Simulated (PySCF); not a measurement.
Gas-phase reaction: 2 N₂H₂ + 3 C₄H₁₀ (isobutane) + 2 H → 4 (CH₃)₃N

Energies from PySCF, thermal terms from the rigid-rotor harmonic-oscillator model, ideal gas at 1 bar. † marks an energy on the PBE0/def2-TZVP geometry and frequencies. MP2 and CCSD(T) freeze the core. Open shells (unrestricted): H (multiplicity 2); the rest are closed-shell singlets. MP2 isn't extrapolated to the basis-set limit; its ΔH°(298 K) is -496.4 kJ in def2-SVP and -527.9 kJ in def2-TZVPP. CCSD(T) isn't extrapolated to the basis-set limit. The harmonic model lacks anharmonicity and excited electronic states, which grow with temperature; levels with a mode under 35 cm⁻¹ are left out. Internal rotation in C₄H₁₀ (isobutane), (CH₃)₃N is treated as a harmonic vibration of one conformer, which makes the entropy rough.

| level | ΔE electronic, kJ | ΔH°(298 K), kJ | ΔS°(298 K), J/K | ΔG°(1600 K), kJ |
|---|---|---|---|---|
| BLYP/def2-TZVP† | -563 | -504 | -392 | 151 |
| CCSD(T)/def2-SVP† | -559 | -499 | -392 | 156 |
| M06-2X/def2-TZVP† | -639 | -579 | -392 | 76 |
| MP2/def2-TZVPP† | -587 | -528 | -392 | 127 |
| PBE/def2-TZVP† | -587 | -527 | -392 | 128 |
| r2SCAN/def2-TZVP† | -614 | -554 | -392 | 101 |
| LDA/def2-TZVP† | -750 | -691 | -392 | -35 |
| ωB97M-V/def2-TZVP† | -603 | -544 | -392 | 112 |
ΔH° is lowest at LDA/def2-TZVP† and highest at CCSD(T)/def2-SVP†. No reference value is set beside these.
